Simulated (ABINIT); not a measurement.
# GeH2 (P-3m1): zone-centre phonons, part 4 of 4

Aim: the zone-centre modes of GeH2 (P-3m1).

ABINIT 10.8.3; DFT LDA, scalar-relativistic, plane waves, HGH norm-conserving pseudopotentials.

So far. Step 6 (Ground state): The cell stands at -0.71 GPa: the relaxation ran with a smoothed and higher cutoff, and the difference is a stress of the finite basis. Step 7 (Linear response at Γ): The acoustic modes at Γ come out as far as 0.2 cm⁻¹ from zero, where they should vanish, a small numerical error. The lowest optical mode is imaginary, 534i cm⁻¹, an instability at this level and on this k mesh. The relaxed cell has a = 3.248, c = 2.815 Å (conventional setting).

The structure was built from a prototype and need not be the compound's stable phase.

## Step 8: Zone-centre analysis

anaddb reads the merged derivatives and imposes the acoustic sum rule.

Contents of anaddb.abi:

```
ddb_filepath "gamma_DDB"
output_file "anaddb.abo"
outdata_prefix "anaddb"
asr 1
chneut 1
enunit 2
eivec 1
nph1l 1
qph1l 0.0 0.0 0.0 1.0
```

Contents of mrgddb.in:

```
gamma_DDB
merged
2
dfpt_gammao_DDB
gso_DDB
```

Command:

```
$ mrgddb < mrgddb.in > mrgddb.log
$ OMP_NUM_THREADS=1 anaddb anaddb.abi > anaddb.log
```

anaddb.abo, the main output file:

```text
-outvars_anaddb: echo values of input variables ----------------------

 Miscellaneous information :
      enunit         2
       eivec         1
         asr         1
 First list of wavevector (reduced coord.) :
       nph1l         1
       qph1l
                     0.00000000E+00  0.00000000E+00  0.00000000E+00    1.000E+00

================================================================================

 read the DDB information and perform some checks

  ==== Info on the Cryst% object ====
 Real(R)+Recip(G) space primitive vectors, cartesian coordinates (Bohr,Bohr^-1):
 R(1)=  6.1379096  0.0000000  0.0000000  G(1)=  0.1629219  0.0940630  0.0000000
 R(2)= -3.0689548  5.3155857  0.0000000  G(2)=  0.0000000  0.1881260  0.0000000
 R(3)=  0.0000000  0.0000000  5.3204268  G(3)=  0.0000000  0.0000000  0.1879548
 Unit cell volume ucvol=  1.7358735E+02 bohr^3
 Angles (23,13,12)=  9.00000000E+01  9.00000000E+01  1.20000000E+02 degrees
 Time-reversal symmetry is present
 Reduced atomic positions [iatom, xred, symbol]:
    1)    0.0000000  0.0000000  0.0000000  Ge
    2)    0.3333333  0.6666667  0.2179208   H
    3)    0.6666667  0.3333333  0.7820792   H

 DDB file with 3 blocks has been read.

================================================================================

 Treat the first list of vectors

  Phonon wavevector (reduced coordinates) :  0.00000  0.00000  0.00000
 Phonon energies in Hartree :
  -2.432184E-03 -2.432184E-03  0.000000E+00  0.000000E+00  0.000000E+00
   2.347872E-03  3.925780E-03  3.970340E-03  3.970340E-03
 Phonon energies in meV     :
- -6.618309E+01 -6.618309E+01  0.000000E+00  0.000000E+00  0.000000E+00
-  6.388885E+01  1.068259E+02  1.080384E+02  1.080384E+02
 Phonon frequencies in cm-1    :
- -5.338026E+02 -5.338026E+02  0.000000E+00  0.000000E+00  0.000000E+00
-  5.152983E+02  8.616091E+02  8.713888E+02  8.713888E+02
 Phonon frequencies in Thz     :
- -1.600300E+01 -1.600300E+01  0.000000E+00  0.000000E+00  0.000000E+00
-  1.544826E+01  2.583039E+01  2.612358E+01  2.612358E+01
 Phonon energies in Kelvin  :
- -7.680229E+02 -7.680229E+02  0.000000E+00  0.000000E+00  0.000000E+00
-  7.413993E+02  1.239663E+03  1.253734E+03  1.253734E+03

 Eigendisplacements
 (will be given, for each mode : in cartesian coordinates
   for each atom the real part of the displacement vector,
   then the imaginary part of the displacement vector - absolute values smaller than 1.0d-7 are set to zero)
  Mode number    1   Energy   -2.432184E-03
 Attention : low frequency mode.
   (Could be unstable or acoustic mode)
-  1  0.00000000E+00 -4.51761548E-04  0.00000000E+00
-     0.00000000E+00  0.00000000E+00  0.00000000E+00
-  2  0.00000000E+00  1.62720061E-02  0.00000000E+00
-     0.00000000E+00  0.00000000E+00  0.00000000E+00
-  3  0.00000000E+00  1.62720061E-02  0.00000000E+00
-     0.00000000E+00  0.00000000E+00  0.00000000E+00
  Mode number    2   Energy   -2.432184E-03
 Attention : low frequency mode.
   (Could be unstable or acoustic mode)
-  1  4.51761548E-04  0.00000000E+00  0.00000000E+00
-     0.00000000E+00  0.00000000E+00  0.00000000E+00
-  2 -1.62720061E-02  0.00000000E+00  0.00000000E+00
-     0.00000000E+00  0.00000000E+00  0.00000000E+00
-  3 -1.62720061E-02  0.00000000E+00  0.00000000E+00
-     0.00000000E+00  0.00000000E+00  0.00000000E+00
  Mode number    3   Energy    0.000000E+00
 Attention : low frequency mode.
   (Could be unstable or acoustic mode)
-  1  0.00000000E+00  0.00000000E+00  2.71128527E-03
-     0.00000000E+00  0.00000000E+00  0.00000000E+00
-  2  0.00000000E+00  0.00000000E+00  2.71128558E-03
-     0.00000000E+00  0.00000000E+00  0.00000000E+00
-  3  0.00000000E+00  0.00000000E+00  2.71128558E-03
-     0.00000000E+00  0.00000000E+00  0.00000000E+00
  Mode number    4   Energy    0.000000E+00
 Attention : low frequency mode.
   (Could be unstable or acoustic mode)
-  1  2.21156505E-07 -2.71128528E-03  0.00000000E+00
-     0.00000000E+00  0.00000000E+00  0.00000000E+00
-  2  2.21156466E-07 -2.71128482E-03  0.00000000E+00
-     0.00000000E+00  0.00000000E+00  0.00000000E+00
-  3  2.21156466E-07 -2.71128482E-03  0.00000000E+00
-     0.00000000E+00  0.00000000E+00  0.00000000E+00
  Mode number    5   Energy    0.000000E+00
 Attention : low frequency mode.
   (Could be unstable or acoustic mode)
-  1  2.71128528E-03  2.21156384E-07  0.00000000E+00
-     0.00000000E+00  0.00000000E+00  0.00000000E+00
-  2  2.71128482E-03  2.21156346E-07  0.00000000E+00
-     0.00000000E+00  0.00000000E+00  0.00000000E+00
-  3  2.71128482E-03  2.21156346E-07  0.00000000E+00
-     0.00000000E+00  0.00000000E+00  0.00000000E+00
  Mode number    6   Energy    2.347872E-03
;  1  0.00000000E+00  0.00000000E+00  4.51761674E-04
;     0.00000000E+00  0.00000000E+00  0.00000000E+00
;  2  0.00000000E+00  0.00000000E+00 -1.62720060E-02
;     0.00000000E+00  0.00000000E+00  0.00000000E+00
;  3  0.00000000E+00  0.00000000E+00 -1.62720060E-02
;     0.00000000E+00  0.00000000E+00  0.00000000E+00
  Mode number    7   Energy    3.925780E-03
;  1  0.00000000E+00  0.00000000E+00  0.00000000E+00
;     0.00000000E+00  0.00000000E+00  0.00000000E+00
;  2  0.00000000E+00  0.00000000E+00  1.64963405E-02
;     0.00000000E+00  0.00000000E+00  0.00000000E+00
;  3  0.00000000E+00  0.00000000E+00 -1.64963405E-02
;     0.00000000E+00  0.00000000E+00  0.00000000E+00
  Mode number    8   Energy    3.970340E-03
-  1  0.00000000E+00  0.00000000E+00  0.00000000E+00
-     0.00000000E+00  0.00000000E+00  0.00000000E+00
-  2  1.64963405E-02  0.00000000E+00  0.00000000E+00
-     0.00000000E+00  0.00000000E+00  0.00000000E+00
-  3 -1.64963405E-02  0.00000000E+00  0.00000000E+00
-     0.00000000E+00  0.00000000E+00  0.00000000E+00
  Mode number    9   Energy    3.970340E-03
-  1  0.00000000E+00  0.00000000E+00  0.00000000E+00
-     0.00000000E+00  0.00000000E+00  0.00000000E+00
-  2  0.00000000E+00 -1.64963405E-02  0.00000000E+00
-     0.00000000E+00  0.00000000E+00  0.00000000E+00
-  3  0.00000000E+00  1.64963405E-02  0.00000000E+00
-     0.00000000E+00  0.00000000E+00  0.00000000E+00

 Analysis of degeneracies and characters (maximum tolerance=1.00E-06 a.u.)
 For each vibration mode, or group of modes if degenerate,
 the characters are given for each symmetry operation (see the list in the log file).
 Symmetry characters of vibration mode #   1
        degenerate with vibration mode #   2
  2.0 -2.0 -0.0  0.0 -1.0  1.0 -0.0  0.0 -1.0  1.0  0.0 -0.0
 Symmetry characters of vibration mode #   3
       degenerate with vibration modes #   4 to    5
  3.0 -3.0  1.0 -1.0  0.0 -0.0  1.0 -1.0  0.0 -0.0  1.0 -1.0
 Symmetry characters of vibration mode #   6
  1.0 -1.0  1.0 -1.0  1.0 -1.0  1.0 -1.0  1.0 -1.0  1.0 -1.0
 Symmetry characters of vibration mode #   7
  1.0  1.0  1.0  1.0  1.0  1.0  1.0  1.0  1.0  1.0  1.0  1.0
 Symmetry characters of vibration mode #   8
        degenerate with vibration mode #   9
  2.0  2.0 -0.0 -0.0 -1.0 -1.0 -0.0  0.0 -1.0 -1.0  0.0  0.0
-
```

Wall time 0.52 s (1 thread of Arm Neoverse V1, shared host).

No LO-TO term; unit eigenvectors of the mass-weighted matrix, from anaddb's displacements. Modes at Γ, with each element's share of the kinetic energy (negative means imaginary):

```
mode  frequency (cm⁻¹)  Ge %  H %
   1            -533.8     3   97
   2            -533.8     3   97
   3               0.0    97    3
   4               0.0    97    3
   5               0.0    97    3
   6             515.3     3   97
   7             861.6     0  100
   8             871.4     0  100
   9             871.4     0  100
```

Displacements in mode 1 (-533.8 cm⁻¹), the largest set to 1:
```
Ge1  0.00 -0.03  0.00
H2   0.00  1.00  0.00
H3   0.00  1.00  0.00
```

Displacements in mode 7 (861.6 cm⁻¹), the largest set to 1:
```
Ge1  0.00  0.00  0.00
H2   0.00  0.00  1.00
H3   0.00  0.00 -1.00
```

The rule moves no optical mode by more than 0.1 cm⁻¹.

## Step 9: Summary of results

```json
{"space group after relaxation": "P-3m1", "volume per atom": "8.57 Å³", "highest optical zone-centre mode (no LO-TO term)": "871.4 cm⁻¹", "lowest optical zone-centre mode": "-533.8 cm⁻¹", "imaginary optical modes at the zone centre (no q mesh in this session)": "yes"}
```

What this shows: At the LDA level the optical modes of GeH2 (P-3m1) at the zone centre run from 534i to 871 cm⁻¹, so the structure is a saddle point, with 2 modes beyond 10i cm⁻¹ there. The base run prints -0.71 GPa, mostly the error of a finite basis; the relaxation, with a smoothed and higher cutoff, had brought the cell to rest. These are harmonic frequencies at zero temperature: anharmonic shifts and linewidths and thermal expansion are left out. The HGH files keep few electrons and have no core correction, which is cheap but rough for Ge. In a metal the frequencies hang on the k mesh and the smearing, most of all near Kohn anomalies. The structure is a hypothetical one, built on a prototype.

[Host names and launcher messages were left out of these logs when they were recorded.]

[Logs are printed without paths, hosts, clocks, repeated set-up lines and the standing remarks that a program may print on its own settings, such as how far it seeks lower states.]

[Hosts, paths, dates, database ids (printed as entryN), source tags and the programs' standing remarks are cut or masked in the printed files.]
